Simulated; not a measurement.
Breaking a bond: NH, triplet.

Levels of theory: CASSCF(6,5)/def2-TZVP.

The active space was taken from AVAS on the full valence shells. The lowest solution found at each distance is kept, so the active orbitals can change their character along the curve. Natural occupation numbers of the active orbitals:

| R / Å | occupations |
|---|---|
| 0.84 | 2.00 1.99 1.00 1.00 0.01 |
| 0.90 | 2.00 1.99 1.00 1.00 0.02 |
| 0.94 | 2.00 1.98 1.00 1.00 0.02 |
| 0.99 | 2.00 1.98 1.00 1.00 0.02 |
| 1.01 | 2.00 1.98 1.00 1.00 0.03 |
| 1.04 | 2.00 1.97 1.00 1.00 0.03 |
| 1.09 | 2.00 1.97 1.00 1.00 0.03 |
| 1.15 | 2.00 1.96 1.00 1.00 0.04 |
| 1.20 | 2.00 1.95 1.00 1.00 0.05 |
| 1.28 | 2.00 1.93 1.00 1.00 0.07 |
| 1.42 | 2.00 1.89 1.00 1.00 0.11 |
| 1.55 | 2.00 1.83 1.00 1.00 0.17 |
| 1.73 | 2.00 1.72 1.00 1.00 0.28 |
| 1.87 | 2.00 1.62 1.00 1.00 0.38 |
| 2.07 | 2.00 1.47 1.00 1.00 0.53 |
| 2.26 | 2.00 1.35 1.00 1.00 0.65 |
| 2.55 | 2.00 1.22 1.00 1.00 0.78 |
| 2.85 | 2.00 1.14 1.00 1.00 0.86 |
| 3.13 | 2.00 1.09 1.00 1.00 0.91 |
| 3.65 | 2.00 1.04 1.00 1.00 0.96 |
| 4.11 | 2.00 1.02 1.00 1.00 0.98 |
